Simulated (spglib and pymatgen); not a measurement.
## Lu₅In₄ structure problem

Consider the following.

```
Lu5In4
1.0
    9.03905     0.00000     0.00000
   -4.51953     7.82805     0.00000
    0.00000     0.00000     6.50687
Lu In
10 8
Cartesian
  0.00000   5.21870   3.25344
  4.51953   2.60935   3.25344
  4.51953   2.60935   0.00000
  0.00000   5.21870   0.00000
  2.61608   0.00000   4.88015
  6.42297   0.00000   1.62672
  1.30804   2.26559   1.62672
  3.21148   5.56245   4.88015
 -1.30804   2.26559   4.88015
 -3.21148   5.56245   1.62672
  0.00000   0.00000   3.25344
  0.00000   0.00000   0.00000
  5.66658   0.00000   4.88015
  3.37247   0.00000   1.62672
  2.83329   4.90740   1.62672
  1.68623   2.92064   4.88015
 -2.83329   4.90740   4.88015
 -1.68623   2.92064   1.62672
```

Reduce this cell to its standard setting and name the space group.

Hexagonal, point group 6/mmm, Pearson symbol hP18; the primitive cell holds 18 atoms. Sites, in one of the equivalent choices of origin:

Space group P6₃/mcm (No. 193); a = b = 9.039 Å, c = 6.507 Å, α = β = 90.00°, γ = 120.00°

| atom | site | symmetry | x | y | z |
|---|---|---|---|---|---|
| Lu | 4d | 3.2 | 0.3333 | 0.6667 | 0.0000 |
| Lu | 6g | m2m | 0.2894 | 0.2894 | 0.2500 |
| In | 2b | -3.m | 0.0000 | 0.0000 | 0.0000 |
| In | 6g | m2m | 0.3731 | 0.3731 | 0.7500 |

Structure: Materials Project mp-1210556, relaxed with DFT. By spglib and pymatgen, symprec 0.01 Å.
